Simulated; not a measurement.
Input (CCSD(T)/def2-SVPD):

Input for the program:
```yaml
crystal:
  periodic: [false, false, false]
  atoms:
    - {symbol: C, position_ang: [-0.80073944, 1.60551008, -0.99960834]}
    - {symbol: Ge, position_ang: [-0.07113234, -0.03045177, -0.29673011]}
    - {symbol: C, position_ang: [1.63724266, -0.49144184, -1.12577338]}
    - {symbol: C, position_ang: [-1.37900463, -1.48228555, -0.30103176]}
    - {symbol: Cl, position_ang: [0.38543695, 0.35100344, 1.83131621]}
    - {symbol: H, position_ang: [-1.85738103, 1.83576943, -0.93488845]}
    - {symbol: H, position_ang: [-0.16850820, 2.39056778, -1.39668206]}
    - {symbol: H, position_ang: [2.06549362, -1.36167344, -0.63039067]}
    - {symbol: H, position_ang: [1.49107551, -0.71730164, -2.18277951]}
    - {symbol: H, position_ang: [2.33081582, 0.34315241, -1.03275602]}
    - {symbol: H, position_ang: [-1.64127731, -1.74628627, -1.32629079]}
    - {symbol: H, position_ang: [-2.27894064, -1.17116249, 0.22770365]}
    - {symbol: H, position_ang: [-0.96246270, -2.35636359, 0.19755259]}
basis:
  gaussian:
    orbitals: def2-SVPD
magnetization: {spin_polarized: true, initial_magnetization: 1}
correlation: {method: ccsd_t, electrons: outside_noble_gas}
output: {forces: true}
```

End of the output:

```
1849 factors; integrals over basis functions are off by at most 1.2e-3 eV
1.31 GiB of device memory are held for the factors and their scratch space
mean field: 1.87 GiB planned
mean field evaluation 1: about -72179.9662 eV, gradient 2.2e1 eV
mean field evaluation 2: about -72179.9904 eV, gradient 2.2e1 eV
mean field evaluation 4: about -72182.9144 eV, gradient 2.8e0 eV
mean field evaluation 8: about -72182.9707 eV, gradient 1.5e-1 eV
mean field evaluation 16: about -72182.5360 eV, gradient 8.6e0 eV
mean field -72182.97127843 eV, -2652.6752671072 hartree, gradient 1.1e-6 eV, S^2 0.761787; 0 other end points of the search recorded, 0 dependent functions left out
22 core orbitals not correlated
reference -72182.97127843 eV, -2652.6752671072 hartree; 16, 15 occupied and 151, 152 virtual orbitals, 1849 factors
densities: 8.05 GiB planned
second order -18.17594318 eV of doubles, -0.00000000 eV of singles
coupled cluster: 6.28 GiB planned
cycle   1  -19.48104536 eV  change    -1.3e0 eV  update   8.9e-2
cycle   2  -19.95977011 eV  change   -4.8e-1 eV  update   2.7e-2
cycle   3  -20.03721851 eV  change   -7.7e-2 eV  update   1.2e-2
cycle   4  -20.03775794 eV  change   -5.4e-4 eV  update   3.8e-3
cycle   5  -20.03712455 eV  change    6.3e-4 eV  update   1.8e-3
cycle   6  -20.03747456 eV  change   -3.5e-4 eV  update   6.7e-4
cycle   7  -20.03765663 eV  change   -1.8e-4 eV  update   2.8e-4
cycle   8  -20.03770028 eV  change   -4.4e-5 eV  update   1.1e-4
cycle   9  -20.03767649 eV  change    2.4e-5 eV  update   5.2e-5
cycle  10  -20.03765301 eV  change    2.3e-5 eV  update   2.6e-5
cycle  11  -20.03765748 eV  change   -4.5e-6 eV  update   1.2e-5
cycle  12  -20.03766248 eV  change   -5.0e-6 eV  update   6.2e-6
cycle  13  -20.03766565 eV  change   -3.2e-6 eV  update   2.9e-6
perturbative correction -0.63334831 eV, -0.0232751210 hartree
the calculation of the forces begins
1.31 GiB of device memory are held for the factors and their scratch space
Total energy: -72203.64229239 eV, -2653.4349128589 hartree
Atom 0 at    -0.800739     1.605510    -0.999608 Å, force     0.094036    -0.242932     0.052052 eV/Å
Atom 1 at    -0.071132    -0.030452    -0.296730 Å, force     0.014959    -0.137795    -0.110840 eV/Å
Atom 2 at     1.637243    -0.491442    -1.125773 Å, force    -0.380008     0.087196     0.167639 eV/Å
Atom 3 at    -1.379005    -1.482286    -0.301032 Å, force     0.291691     0.307850    -0.016026 eV/Å
Atom 4 at     0.385437     0.351003     1.831316 Å, force     0.055583     0.040275     0.251665 eV/Å
Atom 5 at    -1.857381     1.835769    -0.934888 Å, force    -0.438535     0.120080     0.017591 eV/Å
Atom 6 at    -0.168508     2.390568    -1.396682 Å, force     0.244488     0.344455    -0.169170 eV/Å
Atom 7 at     2.065494    -1.361673    -0.630391 Å, force     0.201489    -0.359173     0.184649 eV/Å
Atom 8 at     1.491076    -0.717302    -2.182780 Å, force    -0.029277    -0.093481    -0.423183 eV/Å
Atom 9 at     2.330816     0.343152    -1.032756 Å, force     0.308356     0.331611     0.026780 eV/Å
Atom 10 at    -1.641277    -1.746286    -1.326291 Å, force    -0.123514    -0.124439    -0.397416 eV/Å
Atom 11 at    -2.278941    -1.171162     0.227704 Å, force    -0.384931     0.103865     0.216347 eV/Å
Atom 12 at    -0.962463    -2.356364     0.197553 Å, force     0.145665    -0.377511     0.199913 eV/Å
Dipole moment:    -0.119516    -0.113029    -0.572889 e Å
```

It need not be the lowest isomer of its formula.
